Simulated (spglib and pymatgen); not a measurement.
This cell was written in a non-standard basis with a shifted origin.

```yaml
crystal:
  lattice:
    - [-0.80694, 1.83916, -3.71012]
    - [4.20509, 2.69790, 2.82145]
    - [0.00587, -9.56106, -4.74083]
  atoms:
    - { symbol: Ir, position: [0.24972, 0.44806, 0.51623] }
    - { symbol: Ir, position: [0.74972, 0.44806, 0.01623] }
    - { symbol: Si, position: [0.05486, 0.05834, 0.21109] }
    - { symbol: Si, position: [0.80486, 0.55834, 0.46109] }
    - { symbol: Si, position: [0.55486, 0.05834, 0.71109] }
    - { symbol: Si, position: [0.13006, 0.20874, 0.63589] }
    - { symbol: Si, position: [0.63006, 0.20874, 0.13589] }
    - { symbol: Si, position: [0.30486, 0.55834, 0.96109] }
    - { symbol: Sm, position: [0.42203, 0.79267, 0.34392] }
    - { symbol: Sm, position: [0.92203, 0.79267, 0.84392] }
```

**Question.** What is the symmetry of this crystal? Give space group, standard cell and sites.

**Answer.** Tetragonal, point group 4mm, Pearson symbol tI10; the primitive cell holds 5 atoms. Sites, in one of the equivalent choices of origin:

Space group I4mm (No. 107); a = 4.219 Å, b = 4.219 Å, c = 9.803 Å, α = 90.00°, β = 90.00°, γ = 90.00°

```tsv
atom	site	symmetry	x	y	z
Sm	2a	4mm	0.0000	0.0000	0.9982
Si	2a	4mm	0.0000	0.0000	0.4143
Si	4b	2mm.	0.0000	0.5000	0.2639
Ir	2a	4mm	0.0000	0.0000	0.6536
```

Structure: Materials Project mp-1068639, relaxed with DFT. (spglib and pymatgen; tolerance 0.01 Å.)
